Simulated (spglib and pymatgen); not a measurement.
# Y₂CuTe₂(SO₇)₂: one structure

Y$_{2}$CuTe$_{2}$(SO$_{7}$)$_{2}$: triclinic, a = 5.2194 Å, b = 7.9884 Å, c = 8.2472 Å, α = 62.22°, β = 74.22°, γ = 85.34°.

Task: Give the spacings of the planes (130) and (112) and the angle between them.

Result: d(130) = 2.087 Å, d(112) = 3.620 Å, angle between normals 74.6°; both lie in the zone [3 -1 -1].

Task: Compute d for (-2 3 -1) and (213) and their interplanar angle.

Result: d(-2 3 -1) = 1.649 Å, d(213) = 2.128 Å, angle between normals 126.1°; both lie in the zone [5 2 -4].

Task: Compute d for (1 2 -2) and (302) and their interplanar angle.

Result: d(1 2 -2) = 1.792 Å, d(302) = 1.694 Å, angle between normals 83.0°; both lie in the zone [2 -4 -3].

Coordinates from mp-1190208 of the Materials Project (computed, not measured). (spglib and pymatgen; tolerance 0.01 Å.)
